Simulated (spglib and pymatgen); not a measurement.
This cell was written in a non-standard basis with a shifted origin.

```
TbTe2
1.0
    4.44731     0.00000     8.92064
    4.44731     4.44731     0.00000
    0.00000     4.44731     8.92064
Tb Te
4 8
Direct
  0.41900   0.19908   0.58924
  0.64805   0.47003   0.81829
  0.14805   0.97003   0.31829
  0.91900   0.69908   0.08924
  0.09767   0.52041   0.26791
  0.96938   0.14870   0.13962
  0.53352   0.08456   0.20376
  0.03352   0.08456   0.70376
  0.59767   0.02041   0.76791
  0.46938   0.64870   0.63962
  0.53352   0.58456   0.20376
  0.03352   0.58456   0.70376
```

Task: Reduce this cell to its standard setting and name the space group.

Result: Tetragonal, point group 4/mmm, Pearson symbol tP6; the primitive cell holds 6 atoms. Sites, in one of the equivalent choices of origin:

Space group P4/nmm, origin choice 1 (No. 129); a = b = 4.447 Å, c = 8.921 Å, α = β = γ = 90.00°

```
atom  site  symmetry       x       y       z
----  ----  --------  ------  ------  ------
Tb      2c       4mm  0.5000  0.0000  0.2710
Te      2a      -4m2  0.0000  0.0000  0.0000
Te      2c       4mm  0.0000  0.5000  0.3717
```

Coordinates from mp-1019324 of the Materials Project (computed, not measured). By spglib and pymatgen, symprec 0.01 Å.
